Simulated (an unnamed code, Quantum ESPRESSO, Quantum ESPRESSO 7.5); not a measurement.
## Band edges of Nb2NOF MXene, 1 layer under strain

Aim: band edges, gap and stiffness of Nb2NOF MXene, 1 layer under biaxial strain.

Program: Quantum ESPRESSO 7.5. Level of theory: plane-wave DFT, PBE, GBRV ultrasoft pseudopotentials (geometry by the unnamed code with PAW datasets; geometry under PBE). Results are calculated unless marked as measured.

## 1. The starting structure

The cell holds 5 atoms: 1 F, 2 Nb, 1 N and 1 O. Cell: a = 3.079 Å, b = 3.079 Å, c = 19.627 Å, α = 90.0°, β = 90.0°, γ = 120.0°. It derives from Nb2NOF. Vacuum lies along c.

## 2. Geometry from the unnamed code

The geometry comes first, from a plane-wave PAW code, so that the later runs on this slab share one structure.

input.yaml reads:

```yaml
crystal:
  lattice:
    - [3.079076, 0.0, 0.0]
    - [-1.539538, 2.6665580362, 0.0]
    - [0.0, 0.0, 19.6268703433]
  atoms:
    - { symbol: F, position: [0.3333333333, 0.6666666667, 0.3821291866] }
    - { symbol: Nb, position: [0.6666666667, 0.3333333333, 0.4337348252] }
    - { symbol: "N", position: [0.0, 0.0, 0.4956357465] }
    - { symbol: Nb, position: [0.3333333333, 0.6666666667, 0.5575366678] }
    - { symbol: O, position: [0.6666666667, 0.3333333333, 0.6178708134] }
kpoints:
  mp_grid: { grid: [12, 12, 1] }
hamiltonian:
  xc: pbe
scf:
  occupations: { method: fermi_dirac, width: 0.05 }
  convergence: { dr2_threshold: 1.0e-08 }
efield:
  axis: 3
  dipole_correction: true
  ramp_position: 0.97
  ramp_width: 0.04
relax:
  f_tol: 0.01
  cell: { fix: [c, alpha, beta] }
output:
  write_potential: true
  write_density: true
  volumetric_format: npy
```

On the command line:

```
> dft run input.yaml --threads 4 --pin off --max-ram 8192MiB --backend cpu --events-out ev --progress --plain --runs-dir out
```

Numbers of over 12 decimals in the logs are rounded to 6 here.

The program printed:

```text
Warning: relax.cell: scf.convergence.dr2_threshold = 1e-8 eV is looser than the 5e-10 eV advised for a relaxation that steers and ends on the stress (1e-10 eV for each atom of the cell: 5). What an SCF threshold leaves in a stress goes as its square root, and in the free energy as the threshold itself, and one threshold admits the most on a small cell: [figures from the program's tests cut] Set scf.convergence.dr2_threshold to 5e-10 eV or tighter. The threshold is an SCF's pass mark: one that does not reach it within its budget of iterations ends unconverged, or closes short of it on a stop that the run arms, and scf.convergence.dr2_threshold's page says what that costs each kind of run
Engine: dft, aarch64-unknown-linux-gnu
Pseudopotentials: kind: paw
Pseudopotential: F, paw, valence charge 7, recommended cutoff 420 eV (normal), F.paw
Pseudopotential: Nb, paw, valence charge 13, recommended cutoff 420 eV (normal), Nb.paw
Pseudopotential: N, paw, valence charge 5, recommended cutoff 420 eV (normal), N.paw
Pseudopotential: O, paw, valence charge 6, recommended cutoff 420 eV (normal), O.paw
Functional definition: PBE
  parameter kappa = 0.804
  parameter beta = 0.066725
  exchange = pbe_x(kappa = kappa, mu = beta*pi^2/3)
  correlation = pbe_c(beta = beta)
Crystal: 5 atoms, lattice volume = 161.147 Å³
Basis set: ecut = 420 eV, 3137 PW (Γ), exchange–correlation on 48×48×270 points (8 copies of the dense FFT grid, shifted against one another)
Bands: 27, of which v1, the nominal top of the filled ones, is band 22 counted from 1 (21 counted from 0)
Symmetry: 6 space group operations
Space group: P3m1 (ITA 156), of the structure as read, at distance tolerance 5.4e-5 Å
k-points: 19 of 144 (time reversal used)
Non-local potential: F, projectors of the file, l = 0: 2, l = 1: 2, l = 2: 1
Non-local potential: Nb, projectors of the file, l = 0: 3, l = 1: 2, l = 2: 2, l = 3: 1
Non-local potential: N, projectors of the file, l = 0: 2, l = 1: 2, l = 2: 1
Non-local potential: O, projectors of the file, l = 0: 2, l = 1: 2, l = 2: 1
PAW form: soft (Blöchl's): semilocal exchange-correlation on the pseudo side does not see the compensation charge
PAW one-centre angular grid: F, 110 points (default); XC on 64 Gauss nodes
PAW one-centre angular grid: Nb, 590 points (default); XC on 64 Gauss nodes
PAW one-centre angular grid: N, 110 points (default); XC on 64 Gauss nodes
PAW one-centre angular grid: O, 110 points (default); XC on 64 Gauss nodes
Initial density: superposition of atomic densities (neutral atoms: chi_scale 0, normalization atom), corrected by the library's trained network
Initial wavefunctions: pseudopotential atomic-orbital guess
Functional: x = pbe(κ = 0.804, μ = 0.219515), c = pbe(β = 0.066725)
SCF iter   1: F=—  HF=-10866.782094 eV  |F-HF|=—  |Δ(HF+E_count)|=         —  Δρ=9.80e-3  dr2=8.74e-1  ethr=1.77e-3  p=-0.176 e·Å  D=-1.98e-1 V/Å  ΔV_dip=3.89 eV  dr2_dipole=1.23e-1  V_vac-E_F(+/−)=5.94/2.05 eV  ⟨swp⟩=8.9  Hψ=3067  notcnv=0
efield: sawtooth ramp at fractional position 0.9700 (set: `efield.ramp_position`, or a place that a band, a saddle search or an elastic batch's reference lends), width 0.0400; the density the first Hamiltonian is built on has a dipole p = -0.176 e·Å; the dipole correction subtracts the counter field D = -1.98e-1 V/Å, which shifts the + side's vacuum level by +3.89 eV against the − side's; the planar-averaged density in the ramp window peaks in size at 1.2e-4 e/Å³
preconditioner: auto → LDOS  [metal: Δε(μ)=0.105 eV  Ē_g=9.388 eV  σ=0.050 eV  W_gap=0.42  n_scr=12 (ndim 8)  ℏωp=14.9 eV  f_vac=0.639  D(μ)=1.73/eV (n_scr^D=8)  β→1.0]
SCF iter   2: F=—  HF=-10866.769229 eV  |F-HF|=—  |Δ(HF+E_count)|=   1.29e-2  Δρ=8.37e-3  dr2=8.61e-1  ethr=1.77e-3  p=-0.191 e·Å  D=-2.14e-1 V/Å  ΔV_dip=4.21 eV  dr2_dipole=2.01e-1  V_vac-E_F(+/−)=5.48/1.27 eV  ⟨swp⟩=2.3  Hψ=762  notcnv=0
SCF iter   3: F=—  HF=-10866.732862 eV  |F-HF|=—  |Δ(HF+E_count)|=   3.64e-2  Δρ=1.06e-3  dr2=4.43e-3  ethr=1.77e-3  p=-0.189 e·Å  D=-2.12e-1 V/Å  ΔV_dip=4.17 eV  dr2_dipole=1.94e-3  V_vac-E_F(+/−)=5.81/1.64 eV  ⟨swp⟩=2.0  Hψ=595  notcnv=0
SCF iter   4: F=—  HF=-10866.734232 eV  |F-HF|=—  |Δ(HF+E_count)|=   1.37e-3  Δρ=7.73e-4  dr2=3.46e-3  ethr=1.01e-5  p=-0.202 e·Å  D=-2.27e-1 V/Å  ΔV_dip=4.46 eV  dr2_dipole=2.77e-4  V_vac-E_F(+/−)=5.90/1.44 eV  ⟨swp⟩=2.6  Hψ=1117  notcnv=0
SCF iter   5: F=—  HF=-10866.733905 eV  |F-HF|=—  |Δ(HF+E_count)|=   3.27e-4  Δρ=2.75e-4  dr2=2.64e-4  ethr=7.86e-6  p=-0.202 e·Å  D=-2.26e-1 V/Å  ΔV_dip=4.44 eV  dr2_dipole=1.61e-5  V_vac-E_F(+/−)=5.85/1.41 eV  ⟨swp⟩=2.6  Hψ=883  notcnv=0
SCF iter   6: F=—  HF=-10866.733871 eV  |F-HF|=—  |Δ(HF+E_count)|=   3.36e-5  Δρ=5.56e-5  dr2=7.45e-6  ethr=6.00e-7  p=-0.202 e·Å  D=-2.27e-1 V/Å  ΔV_dip=4.45 eV  dr2_dipole=3.86e-9  V_vac-E_F(+/−)=5.85/1.40 eV  ⟨swp⟩=2.7  Hψ=942  notcnv=0
SCF iter   7: F=—  HF=-10866.733971 eV  |F-HF|=—  |Δ(HF+E_count)|=   9.95e-5  Δρ=1.33e-5  dr2=6.28e-7  ethr=1.69e-8  p=-0.202 e·Å  D=-2.27e-1 V/Å  ΔV_dip=4.45 eV  dr2_dipole=2.02e-7  V_vac-E_F(+/−)=5.86/1.40 eV  ⟨swp⟩=2.5  Hψ=904  notcnv=0
SCF iter   8: F=—  HF=-10866.733971 eV  |F-HF|=—  |Δ(HF+E_count)|=   3.29e-7  Δρ=5.85e-6  dr2=1.71e-7  ethr=1.43e-9  p=-0.202 e·Å  D=-2.27e-1 V/Å  ΔV_dip=4.45 eV  dr2_dipole=4.52e-8  V_vac-E_F(+/−)=5.86/1.41 eV  ⟨swp⟩=2.9  Hψ=1062  notcnv=0
SCF iter   9: F=—  HF=-10866.733971 eV  |F-HF|=—  |Δ(HF+E_count)|=   3.36e-8  Δρ=2.99e-6  dr2=2.53e-8  ethr=3.90e-10  p=-0.202 e·Å  D=-2.27e-1 V/Å  ΔV_dip=4.45 eV  dr2_dipole=8.07e-9  V_vac-E_F(+/−)=5.86/1.41 eV  ⟨swp⟩=2.8  Hψ=874  notcnv=0
SCF iter  10: F=-10866.733971 eV  HF=-10866.733971 eV  |F-HF|=5.04e-10  |Δ(HF+E_count)|=  8.04e-10  Δρ=1.12e-6  dr2=1.77e-9  ethr=2.27e-11  p=-0.202 e·Å  D=-2.27e-1 V/Å  ΔV_dip=4.45 eV  dr2_dipole=3.02e-11  V_vac-E_F(+/−)=5.86/1.41 eV  ⟨swp⟩=10.9  Hψ=4046  notcnv=0
SCF 1 converged in 10 iterations: F = -10866.733971 eV  dr2 = 1.77e-9
  greatest PAW one-centre occupation: 0.998 electrons in one spin orbital (limit 2), on the Nb atom at site 3 (counted from 0), in its partial waves of l = 0
relax step   1: F+E_penalty+E_count = -10866.73397130 eV  Δ(F+E_penalty+E_count) = +0.000e0 eV  max|allowed force component| = 6.960e0 eV/Å  Δτ_max = 0.0000 Å  P = +5.462 GPa  Ω = 161.147 Å³  fix = [c, alpha, beta]  reactions: c +0.275 GPa  (10 SCF iters, accepted)
Crystal: 5 atoms, lattice volume = 170.606 Å³
[...]
relax step   6: F+E_penalty+E_count = -10868.18816151 eV  Δ(F+E_penalty+E_count) = -4.950e-4 eV  max|allowed force component| = 1.005e-1 eV/Å  Δτ_max = 0.0037 Å  P = +0.106 GPa  Ω = 169.529 Å³  energy of the carried Pulay correction = -1.022e-2 eV  fix = [c, alpha, beta]  (7 SCF iters, rejected (line search))
[...]
relax step   7: F+E_penalty+E_count = -10868.18811022 eV  Δ(F+E_penalty+E_count) = -4.437e-4 eV  max|allowed force component| = 4.640e-3 eV/Å  Δτ_max = 0.0025 Å  P = -0.045 GPa  Ω = 169.766 Å³  energy of the carried Pulay correction = -1.051e-2 eV  fix = [c, alpha, beta]  reactions: c -0.089 GPa  (6 SCF iters, accepted)
[...]
relax step   8: F+E_penalty+E_count = -10868.20389481 eV  Δ(F+E_penalty+E_count) = -1.578e-2 eV  max|allowed force component| = 6.352e-3 eV/Å  Δτ_max = 0.0000 Å  P = +0.119 GPa  Ω = 169.766 Å³  fix = [c, alpha, beta]  reactions: c +0.007 GPa  stress off target by 1.75e-1 GPa on what of the cell is left free  SCF on the basis re-selected at this cell (its energy is not comparable with the rows above)  (6 SCF iters)
[...]
relax step   9: F+E_penalty+E_count = -10868.20367493 eV  Δ(F+E_penalty+E_count) = +2.199e-4 eV  max|allowed force component| = 4.343e-3 eV/Å  Δτ_max = 0.0023 Å  P = +0.015 GPa  Ω = 170.107 Å³  energy of the carried Pulay correction = -4.215e-4 eV  fix = [c, alpha, beta]  reactions: c +0.003 GPa  (6 SCF iters, accepted)
iter 1 solved again at ethr=2.01e-7 eV; its pass at ethr=3.10e-3 eV (dr2=8.82e-5 eV) is discarded
SCF iter   1: F=—  HF=-10868.204064 eV  |F-HF|=—  |Δ(HF+E_count)|=         —  Δρ=2.16e-5  dr2=4.94e-8  ethr=2.01e-7  p=-0.045 e·Å  D=-4.75e-2 V/Å  ΔV_dip=0.93 eV  dr2_dipole=1.53e-10  V_vac-E_F(+/−)=5.46/4.53 eV  ⟨swp⟩=4.4  Hψ=4547  notcnv=0
efield: sawtooth ramp at fractional position 0.9700 (set: `efield.ramp_position`, or a place that a band, a saddle search or an elastic batch's reference lends), width 0.0400; the density the first Hamiltonian is built on has a dipole p = -0.045 e·Å; the dipole correction subtracts the counter field D = -4.75e-2 V/Å, which shifts the + side's vacuum level by +0.93 eV against the − side's; the planar-averaged density in the ramp window peaks in size at 2.0e-6 e/Å³
eigensolver tolerance schedule: the retry pair's looser diagonalisation over-reported the residual by 1783.91 of it (diagonalisation noise at 0.13 of the residual, at the tolerance the schedule requests for it); recorded, not acted on — ethr = c·dr2/N_el stays at c = 1.0e-1
preconditioner: auto → LDOS  [insulator: Δε(μ)=0.181 eV  Ē_g=9.005 eV  σ=0.050 eV  W_gap=0.58  n_scr=12 (ndim 8)  ℏωp=14.5 eV  f_vac=0.642  D(μ)=1.28/eV (n_scr^D=6)  ε∞_Penn≈3.6  β→1.0]
SCF iter   2: F=—  HF=-10868.204113 eV  |F-HF|=—  |Δ(HF+E_count)|=   4.88e-5  Δρ=7.59e-6  dr2=7.41e-8  ethr=1.12e-10  p=-0.045 e·Å  D=-4.75e-2 V/Å  ΔV_dip=0.93 eV  dr2_dipole=2.06e-9  V_vac-E_F(+/−)=5.46/4.53 eV  ⟨swp⟩=3.9  Hψ=1506  notcnv=0
SCF iter   3: F=—  HF=-10868.204113 eV  |F-HF|=—  |Δ(HF+E_count)|=   6.54e-9  Δρ=4.02e-6  dr2=4.18e-8  ethr=1.12e-10  p=-0.045 e·Å  D=-4.75e-2 V/Å  ΔV_dip=0.93 eV  dr2_dipole=5.87e-9  V_vac-E_F(+/−)=5.46/4.53 eV  ⟨swp⟩=2.3  Hψ=788  notcnv=0
SCF iter   4: F=-10868.204113 eV  HF=-10868.204112 eV  |F-HF|=3.16e-7  |Δ(HF+E_count)|=   3.21e-7  Δρ=1.41e-6  dr2=2.60e-9  ethr=2.27e-11  p=-0.045 e·Å  D=-4.75e-2 V/Å  ΔV_dip=0.93 eV  dr2_dipole=9.74e-12  V_vac-E_F(+/−)=5.46/4.53 eV  ⟨swp⟩=11.1  Hψ=4286  notcnv=0
SCF 10 converged in 4 iterations: F = -10868.204113 eV  dr2 = 2.60e-9
relax step  10: F+E_penalty+E_count = -10868.20411264 eV  Δ(F+E_penalty+E_count) = -4.377e-4 eV  max|allowed force component| = 4.414e-3 eV/Å  Δτ_max = 0.0000 Å  P = +0.017 GPa  Ω = 170.107 Å³  fix = [c, alpha, beta]  reactions: c +0.003 GPa  stress off target by 2.38e-2 GPa on what of the cell is left free  SCF on the basis re-selected at this cell (its energy is not comparable with the rows above)  (4 SCF iters)
basis re-selected at this cell: Δ(F+E_penalty+E_count) = -4.377e-4 eV, ΔP = +0.001 GPa vs the last step (what re-selecting the basis moved, of the pressure what is left beyond the Pulay correction that the steps carried, after the strain that the cell walked since its last selection, with what the two solves' SCF thresholds leave and, on support functions, any second-order correction that the steps lacked; it is no m [...]
WARN: The output density's exchange-correlation potential varies sharply where the density is thin. Do not read a vacuum level from v_tot or v_xc, or from such a field of the output density. On a cell that repeats whose density bears no net charge and no dipole along the vacuum's axis use v_es (v_loc + v_h of the components); under efield.dipole_correction with no amplitude use v_es + v_field, which holds any externa [...]
SCF converged after 4 iterations
Free energy (F): -10868.204113 eV
Harris-Foulkes:  -10868.204112 eV  (|F-HF|=3.16e-7)
Internal energy: -10868.193915 eV  (E = F + TS)
E sigma→0 (E₀):  -10868.199014 eV
Entropy (-TS):   -0.010198 eV (-2.040 meV/atom)
Fermi energy:    1.912067 eV
Dipole field:    D = -0.047530 V/Å  (p = -0.044681 e·Å, saw-weighted, corrected)
Work function:   Φ+ = 5.4630 eV   Φ− = 4.5301 eV
Levels:          The Fermi level and band energies are counted from a zero that moves with the ramp; work functions are not
--- Per-component energies (eV) ---
  E_band       = -769.552933
  E_kinetic    = 1303.832670
  E_local      = -36137.070917  (includes V_loc(G=0)·N_el)
  E_nonlocal   = 404.358153
  E_hartree    = 17346.585415
  E_xc         = -565.790588
  E_vxc        = -700.228341  (∫ρ·V_xc dr)
  E_paw        = -6631.304291  (= ΣΔE_a)
  E_vpaw       = -333.864144  (= ΣTr[D̂ρ^β])
  E_aug_tail   = 0.004602  (compensation charges beyond the density's cutoff)
  E_efield     = 0.001062  (sawtooth field / dipole correction)
  E_vefield    = 0.247233  (∫n·V_field dr)
  E_ewald      = 13411.189980
  E_smearing   = -0.010198  (= −TS)
  E_closure    = -0.000000  (closes the sum)
  Σ components = -10868.204113   (vs F -10868.204113, Δ=0.00e0)
--- Forces (eV/Å), atoms counted from 1 ---
  atom   1  F     -0.00000000     0.00000000    -0.00332924
  atom   2  Nb     0.00000000    -0.00000000     0.00441584
  atom   3  N      0.00000000     0.00000000     0.00044693
  atom   4  Nb     0.00000000    -0.00000000    -0.00375786
  atom   5  O     -0.00000000    -0.00000000     0.00223544
  max |Σ_I F_I| component: 1.11e-5 eV/Å
--- Stress (GPa, compression-positive) ---
        0.023753       0.000000       0.000000
       -0.000000       0.023753       0.000000
       -0.000000       0.000000       0.002718
  P = ⅓ Tr σ = 0.0167 GPa (0.167 kbar)
--- Band table (eV; the first three rows and the last of 19) ---
  k-point 0: bands = [... 18 lower, -2.5620, -2.4606, 0.4423, 0.4423, 1.6391, 3.1057, 3.1057, 3.1735, ... 1 higher]
  k-point 1: bands = [... 18 lower, -2.6337, -2.2441, 0.3418, 0.5785, 1.5981, 2.9376, 3.2273, 3.5304, ... 1 higher]
  k-point 2: bands = [... 18 lower, -2.7683, -2.1394, 0.0999, 0.9607, 1.5147, 3.0025, 3.4877, 3.7414, ... 1 higher]
  k-point 18: bands = [... 18 lower, -2.5840, -2.5396, 1.0434, 1.2880, 1.6901, 3.4371, 3.7949, 4.3288, ... 1 higher]
--- Relaxed structure (8 steps of the walk, 7 accepted, 2 SCFs on fresh bases) ---
  F+E_penalty+E_count = -10868.20411264 eV   max|allowed force component| = 4.414e-3 eV/Å   (the final SCF, on the basis selected at the relaxed cell)
  cell:  # Å, volume = 170.1072 Å³
    - [3.163520, 3.125045405175831e-18, 0]
    - [-1.581760, 2.739688, 0]
    - [0, 0, 19.6268703433]
  atoms:
    - { symbol: F, position: [0.333333, 0.666667, 0.372694] }
    - { symbol: Nb, position: [0.666667, 0.333333, 0.444029] }
    - { symbol: N, position: [4.902801267814938e-19, 0, 0.497714] }
    - { symbol: Nb, position: [0.333333, 0.666667, 0.559732] }
    - { symbol: O, position: [0.666667, 0.333333, 0.612738] }
```

Wall time 23 s (4 threads of Arm Neoverse V2, shared host); peak memory 0.49 GiB.

Step by step:

```csv
step,energy less that of the first step (eV),largest force component (eV/Å),pressure (GPa),volume (Å³)
1,0.0000,6.9595,5.46,161.15
2,-1.3178,1.2991,2.15,170.61
3,-1.4448,0.5005,0.22,168.47
4,-1.4521,0.2377,0.03,169.41
5,-1.4537,0.0707,-0.13,169.95
6,-1.4542,0.1005,0.11,169.53
7,-1.4541,0.0046,-0.04,169.77
8*,-1.4699,0.0064,0.12,169.77
9,-1.4697,0.0043,0.02,170.11
10*,-1.4701,0.0044,0.02,170.11
```

Relaxation steps marked * repeat the geometry before them on a plane-wave basis chosen anew for their cell, so energy and pressure can jump there. Relaxation step 6 was tried and not accepted.

Forces are held to the 6 operations that the run works with; a distortion that breaks them can't arise in this run.

```
cell as run  before  after  change
      a (Å)   3.079  3.164  +2.7 %
      b (Å)   3.079  3.164  +2.7 %
```

The atoms that moved most (Å, along periodic axes as changes of fractional coordinates times the final cell, across vacuum about the mean position):

```
atom     dx     dy      dz  length
 Nb2  0.000  0.000   0.202   0.202
  F1  0.000  0.000  -0.185   0.185
  O5  0.000  0.000  -0.101   0.101
 Nb4  0.000  0.000   0.043   0.043
  N3  0.000  0.000   0.041   0.041
```

Final coordinates:

```xyz
5
Lattice="3.1635 0.0000 0.0000 -1.5818 2.7397 0.0000 0.0000 0.0000 19.6269" Properties=species:S:1:pos:R:3
F     0.0000    1.8265    7.3148
Nb    1.5818    0.9132    8.7149
N     0.0000    0.0000    9.7686
Nb    0.0000    1.8265   10.9858
O     1.5818    0.9132   12.0261
```

This step gave:

```
free energy                     : -10868.2041 eV
energy at zero smearing         : -10868.1990 eV
smearing term TS                : 0.01020 eV
Fermi energy                    : 1.912 eV
symmetry operations             : 6
work function of the upper face : 5.463 eV
work function of the lower face : 4.530 eV
dipole along the normal         : -0.04468 e·Å
```

(Continued in part 2 of 2.)

[Logs are printed without paths, hosts, clocks, repeated set-up lines and the standing remarks that a program may print on its own settings, such as how far it seeks lower states.]

[Hosts, paths, dates, database ids (printed as entryN), source tags and the programs' standing remarks are cut or masked in the printed files.]

[Maps of the electrostatic potential energy from the unnamed code leave out the sawtooth potential of an applied field or a dipole correction, so their vacuum need not be flat; planar profiles and work functions include it.]
